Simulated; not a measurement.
# A self-consistent single point of VSi2 (P1, 9 atoms in the cell) with the unnamed code

Computed with PBEsol, PAW files made with PBE (plane waves; the unnamed code).

This input was run:

Input for the unnamed code:
```yaml
# VSi2
crystal:
  lattice:
    - [4.534800, 0.000000, 0.000000]
    - [-2.267400, 3.927252, 0.000000]
    - [0.000000, 0.000000, 6.318900]
  atoms:
    - { symbol: V, position: [0.001291, 0.492837, 0.164099] }
    - { symbol: V, position: [0.505477, 0.000602, 0.498231] }
    - { symbol: V, position: [0.494868, 0.500770, 0.830802] }
    - { symbol: Si, position: [0.840986, 0.679390, 0.495432] }
    - { symbol: Si, position: [0.162349, 0.832775, 0.837863] }
    - { symbol: Si, position: [0.323359, 0.164050, 0.165777] }
    - { symbol: Si, position: [0.161940, 0.329351, 0.501174] }
    - { symbol: Si, position: [0.835645, 0.166023, 0.833852] }
    - { symbol: Si, position: [0.674085, 0.834201, 0.172770] }
basis:
  ecutwfc: 420.0 eV
kpoints:
  mp_grid: { grid: [7, 7, 4] }
hamiltonian:
  xc: pbesol
  pseudopotentials: { paw: { folder: ./paw }, kind: paw }
scf:
  occupations: { method: cold, width: 0.05 eV }
output:
  forces: true
  eigenvalues: true
  stress: true
```

Log, with long lists cut:

```
WARN dft: RAYON_NUM_THREADS=1 ignored (pool sized by the plan → 1); use --threads N
Pseudopotentials: kind: paw
Pseudopotential: V, paw, valence charge 13
Pseudopotential: Si, paw, valence charge 4
Crystal: 9 atoms, lattice volume = 112.535 Å³
Basis set: ecut = 420 eV, 2187 PW (Γ), exchange–correlation on 64×64×90 points (8 copies of the dense FFT grid, shifted against one another)
Bands: 41, of which v1, the nominal top of the filled ones, is band 32 counted from 1 (31 counted from 0)
Symmetry: 1 space group operations
Space group: P1 (ITA 1), of the structure as read, at distance tolerance 4.8e-5 Å
k-points: 99 of 196 (time reversal used)
PAW frozen core: V, regenerated for the run's functional, and the local potential with it
PAW frozen core: Si, regenerated for the run's functional, and the local potential with it
Initial density: superposition of atomic densities (chi_scale 0.1, normalization cell, long waves kept (reshape's long-wave potential 0.00 eV rms))
Initial wavefunctions: pseudopotential atomic-orbital guess
Eigensolver: davidson
Functional: x = pbesol(κ = 0.804, μ = 0.12345679012345678), c = pbesol(β = 0.046)
SCF iter   1: F=—  HF=-12391.071434 eV  |F-HF|=—  |Δ(HF+E_count)|=         —  Δρ=4.26e-2  dr2=3.10e0  ethr=3.10e-3  ⟨swp⟩=7.0  Hψ=17780  notcnv=0  defer=10
all-band conjugate gradients solve this SCF's bands
preconditioner: auto → Kerker (q_TF=auto, 2.477 Å⁻¹)
SCF iter   2: F=—  HF=-12390.516115 eV  |F-HF|=—  |Δ(HF+E_count)|=   5.55e-1  S|Δr|=    0.00e0  Δρ=2.71e-2  dr2=1.30e0  ethr=3.10e-3  ⟨swp⟩=2.0  Hψ=5467  notcnv=0  defer=251
SCF iter   3: F=—  HF=-12390.102267 eV  |F-HF|=—  |Δ(HF+E_count)|=   4.14e-1  S|Δr|=    0.00e0  Δρ=3.59e-3  dr2=1.31e-2  ethr=2.07e-3  ⟨swp⟩=2.0  Hψ=6411  notcnv=0  defer=260
SCF iter   4: F=—  HF=-12390.102814 eV  |F-HF|=—  |Δ(HF+E_count)|=   5.47e-4  S|Δr|=    0.00e0  Δρ=7.58e-4  dr2=5.80e-4  ethr=2.09e-5  ⟨swp⟩=2.4  Hψ=6534  notcnv=0  defer=253
SCF iter   5: F=—  HF=-12390.102498 eV  |F-HF|=—  |Δ(HF+E_count)|=   3.17e-4  S|Δr|=    0.00e0  Δρ=2.44e-4  dr2=5.45e-5  ethr=9.21e-7  ⟨swp⟩=2.3  Hψ=6010  notcnv=0  defer=253
SCF iter   6: F=—  HF=-12390.102533 eV  |F-HF|=—  |Δ(HF+E_count)|=   3.58e-5  S|Δr|=    0.00e0  Δρ=6.33e-5  dr2=5.01e-6  ethr=8.64e-8  ⟨swp⟩=2.0  Hψ=6254  notcnv=0  defer=253
SCF iter   7: F=—  HF=-12390.102533 eV  |F-HF|=—  |Δ(HF+E_count)|=   7.80e-7  S|Δr|=    0.00e0  Δρ=1.33e-5  dr2=1.65e-7  ethr=7.95e-9  ⟨swp⟩=2.1  Hψ=4786  notcnv=0  defer=253
SCF iter   8: F=-12390.102533 eV  HF=-12390.102533 eV  |F-HF|=3.52e-9  |Δ(HF+E_count)|=   4.16e-8  S|Δr|=    0.00e0  Δρ=2.79e-6  dr2=7.85e-9  ethr=1.59e-10  ⟨swp⟩=11.3  Hψ=16570  notcnv=0
SCF 1 converged in 8 iterations: F = -12390.102533 eV  dr2 = 7.85e-9
SCF converged after 8 iterations
Stability not checked (fill_not_monotonic)
Free energy (F): -12390.102533 eV
Harris-Foulkes:  -12390.102533 eV  (|F-HF|=3.52e-9)
Internal energy: -12390.101987 eV  (E = F + TS)
E sigma→0 (E₀):  -12390.102351 eV
Entropy (-TS):   -0.000546 eV (-0.061 meV/atom)
Fermi energy:    14.303185 eV
--- Per-component energies (eV) ---
  E_band       = -338.747089
  E_kinetic    = 1158.403206
  E_local      = -4049.722884  (includes V_loc(G=0)·N_el)
  E_nonlocal   = 386.719936
  E_hartree    = 1780.305948
  E_xc         = -693.109611
  E_vxc        = -741.793376  (∫ρ·V_xc dr)
  E_paw        = -6287.513458  (= ΣΔE_a)
  E_vpaw       = -652.972840  (= ΣTr[D̂ρ^β])
  E_aug_tail   = 0.003302  (compensation charges beyond the density's cutoff)
  E_ewald      = -4685.826829
  E_core_change = 0.638402  (= ΣΔE_core)
  E_smearing   = -0.000546  (= −TS)
  E_closure    = 0.000000  (closes the sum)
  Σ components = -12390.102533   (vs F -12390.102533, Δ=0.00e0)
--- Forces (eV/Å), atoms counted from 1 ---
  atom   1  V     -0.31205277     0.38556277     0.36139819
  atom   2  V     -0.47861535     0.01640468     0.24291828
  atom   3  V      0.41914460     0.04491113     0.19605726
  atom   4  Si     0.14612996    -0.19956930     0.48568928
  atom   5  Si    -0.13836597     0.22019381    -0.47129686
  atom   6  Si     0.23503490    -0.07955249     0.05665008
  atom   7  Si     0.15415959    -0.08283732    -0.03782527
  atom   8  Si     0.06738327    -0.30857943    -0.07466922
  atom   9  Si    -0.09281631     0.00346433    -0.75892367
  max |Σ_I F_I| component: 1.93e-6 eV/Å
--- Stress (GPa, compression-positive) ---
       -1.162932      -0.029075       0.644114
       -0.029075      -0.936121       0.436986
        0.644115       0.436987       0.324314
  P = ⅓ Tr σ = -0.5916 GPa (-5.916 kbar)
  The stress holds the Pulay correction. Without it, at fixed plane waves, as pw.x and ABINIT print it: P = -0.6733 GPa
--- Band table (eV; the first three rows and the last of 99) ---
  k-point 0: bands = ["-49.3450", "-49.3295", "-49.3218", "-23.4314", "-23.4268", "-23.4148", "-23.3497", "-23.3478", "-23.3365", "-23.2865", "-23.2815", "-23.2498", "0.6524", "3.9968", "4.0866", "8.1484", "8.9591", "8.9855", "9.0381", "9.1111", [...]
  k-point 1: bands = ["-49.3438", "-49.3324", "-49.3202", "-23.4478", "-23.4092", "-23.4022", "-23.3693", "-23.3528", "-23.3233", "-23.2952", "-23.2724", "-23.2525", "0.8846", "2.6508", "5.6117", "8.3306", "8.7673", "8.9095", "9.0962", "9.4532", [...]
  k-point 2: bands = ["-49.3420", "-49.3353", "-49.3190", "-23.4544", "-23.3955", "-23.3897", "-23.3766", "-23.3711", "-23.3120", "-23.3035", "-23.2645", "-23.2576", "1.5095", "1.6277", "6.8828", "7.8685", "8.6970", "8.7149", "8.8272", "9.8504", [...]
  k-point 98: bands = ["-49.3416", "-49.3310", "-49.3236", "-23.4495", "-23.4324", "-23.3970", "-23.3762", "-23.3390", "-23.3196", "-23.2914", "-23.2720", "-23.2591", "2.1352", "3.6949", "4.6714", "5.6481", "6.8869", "7.3588", "8.4572", "9.1869", [...]
```

The run converged in 8 iterations.

The starting cell comes from a database of computed structures (which also holds hypothetical and non-ambient phases and stackings), without a prior relaxation at this level. Its atoms were displaced at random from the sites of space group no. 180. Spin polarisation is off. The unnamed code's pressure includes its estimate of the finite-basis (Pulay) stress.

Cost on one core of a shared machine: roughly 50 s.
